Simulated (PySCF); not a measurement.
Gas-phase reaction: 3 Te(CH3)2 ⇌ 3 H2Te + 4 CH3 + 2 C

Computed with PySCF and rigid-rotor harmonic-oscillator thermochemistry at 1 bar. † marks an energy on the PBE0/def2-TZVP geometry and frequencies. MP2 freezes the core. Open shells (unrestricted): CH3 (multiplicity 2), C (multiplicity 3, electronic degeneracy 9); the rest are closed-shell singlets. Spin-orbit splitting is ignored; it lowers the true energy and changes the entropy of C. Te: scalar-relativistic def2 core potential, no spin-orbit coupling. MP2 isn't extrapolated to the basis-set limit; its ΔH°(298 K) is 2100.9 kJ in def2-SVP and 2214.0 kJ in def2-TZVPP. The harmonic model lacks anharmonicity and excited electronic states, which grow with temperature; levels with a mode under 35 cm⁻¹ are left out. Soft modes under 120 cm⁻¹ make the harmonic entropy rough for Te(CH3)2.

```csv
level,"ΔE electronic, kJ","ΔH°(298 K), kJ","ΔS°(298 K), J/K","ΔG°(1400 K), kJ"
HF/def2-TZVP†,1562,1427,837,239
MP2/def2-SVP†,2236,2101,837,913
MP2/def2-TZVPP†,2349,2214,837,1027
PBE0/def2-SVP†,2305,2169,837,982
r2SCAN/def2-TZVP†,2225,2090,837,902
LDA/def2-TZVP†,2694,2558,837,1371
```
ΔH° is lowest at HF/def2-TZVP† and highest at LDA/def2-TZVP†. No reference value is set beside these.
